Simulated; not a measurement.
Cartesian coordinates (Å):
```xyz
8

C      0.8313    -0.2187    -0.1795
C     -0.5856    -0.5781     0.1297
O     -1.1804     0.2421    -0.8813
C     -0.2419     0.7959     0.0466
H      1.1960    -0.3711    -1.1905
H      1.5501    -0.3500     0.6222
H     -1.1357    -1.1713     0.8362
H     -0.4289     1.6537     0.6655
```
Charge 0, spin multiplicity 1.

The numbers are results of frozen-core CCSD(T)/cc-pVQZ // M06-2X/def2-TZVP, not measurements.

```json
{
 "HF energy": "-190.73939 Ha",
 "MP2 correlation energy": "-0.77695 Ha"
}
```

### Question
Estimate the CCSD correlation energy, the (T) correction, the total energy and the T1 diagnostic.

### Answer

- CCSD correlation energy = -0.78531 Ha
- (T) correction = -0.03715 Ha
- CCSD(T) total energy = -191.56186 Ha
- T1 diagnostic = 0.011
